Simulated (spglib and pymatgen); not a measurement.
The cell below is in an arbitrary setting: basis, origin, orientation and order of atoms are not standard.

```yaml
crystal:
  lattice:
    - [2.31488, -8.67724, 0.00000]
    - [0.00000, 0.00000, -12.13927]
    - [2.31488, 8.67724, 12.13927]
  atoms:
    - { symbol: Cd, position: [0.61899, 0.22904, 0.59698] }
    - { symbol: Cd, position: [0.69621, 0.65182, 0.51976] }
    - { symbol: Cs, position: [0.41016, 0.93787, 0.80581] }
    - { symbol: Cs, position: [0.90504, 0.94299, 0.31093] }
    - { symbol: Nd, position: [0.15760, 0.94043, 0.05837] }
    - { symbol: Nd, position: [0.15760, 0.44043, 0.05837] }
    - { symbol: Te, position: [0.53449, 0.51206, 0.68148] }
    - { symbol: Te, position: [0.53449, 0.11502, 0.68148] }
    - { symbol: Te, position: [0.78071, 0.36880, 0.43526] }
    - { symbol: Te, position: [0.78071, 0.76584, 0.43526] }
    - { symbol: Te, position: [0.09326, 0.25477, 0.12271] }
    - { symbol: Te, position: [0.22194, 0.62609, 0.99403] }
```

### Question
Find the space group, the conventional cell and the occupied Wyckoff positions.

### Answer
Orthorhombic, point group mmm, Pearson symbol oS24; the primitive cell holds 12 atoms. Sites, in one of the equivalent choices of origin:

Space group Cmcm (No. 63); a = 4.630 Å, b = 17.354 Å, c = 12.139 Å, α = β = γ = 90.00°

```json
[
 {"atom": "Cs", "site": "4c", "symmetry": "m2m", "x": "0.0000", "y": "0.2526", "z": "0.2500"},
 {"atom": "Nd", "site": "4a", "symmetry": "2/m..", "x": "0.0000", "y": "0.0000", "z": "0.0000"},
 {"atom": "Cd", "site": "4c", "symmetry": "m2m", "x": "0.0000", "y": "0.5386", "z": "0.2500"},
 {"atom": "Te", "site": "8f", "symmetry": "m..", "x": "0.0000", "y": "0.6231", "z": "0.0515"},
 {"atom": "Te", "site": "4c", "symmetry": "m2m", "x": "0.0000", "y": "0.0643", "z": "0.7500"}
]
```

Structure: Materials Project mp-1103178, relaxed with DFT. Analysis: spglib and pymatgen, 0.01 Å.
